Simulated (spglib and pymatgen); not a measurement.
## Ho₃Pt in Pnma

Space group Pnma (No. 62); a = 6.990 Å, b = 9.572 Å, c = 6.431 Å, α = 90.00°, β = 90.00°, γ = 90.00°

| atom | site | symmetry | x | y | z |
|---|---|---|---|---|---|
| Ho | 8d | 1 | 0.1761 | 0.0623 | 0.1811 |
| Ho | 4c | .m. | 0.0283 | 0.2500 | 0.6341 |
| Pt | 4c | .m. | 0.3857 | 0.2500 | 0.4499 |

In the conventional cell, repeated periodically, the Ho atom at (0.0283, 0.2500, 0.6341) of the first cell is removed; no atom relaxes.

Question: Which space group has the crystal after this change?

Answer: Monoclinic, point group m (order 2, from 8), Pearson symbol mP15. Sites in one of the equivalent settings:

Space group Pm (No. 6); a = 6.4309 Å, b = 9.5724 Å, c = 6.9899 Å, α = β = γ = 90.00°

```tsv
atom	site	symmetry	x	y	z
Ho	2c	1	0.3189	0.3124	0.6761
Ho	2c	1	0.6811	0.1876	0.3239
Ho	2c	1	0.8189	0.1876	0.8239
Ho	2c	1	0.1811	0.3124	0.1761
Ho	1b	m	0.8659	0.5000	0.5283
Ho	1a	m	0.1341	0.0000	0.4717
Ho	1a	m	0.3659	0.0000	0.9717
Pt	1b	m	0.0501	0.5000	0.8857
Pt	1a	m	0.9498	0.0000	0.1143
Pt	1a	m	0.5502	0.0000	0.6143
Pt	1b	m	0.4498	0.5000	0.3857
```

Structure: Materials Project mp-1188476, relaxed with DFT. Analysis: spglib and pymatgen, 0.01 Å.
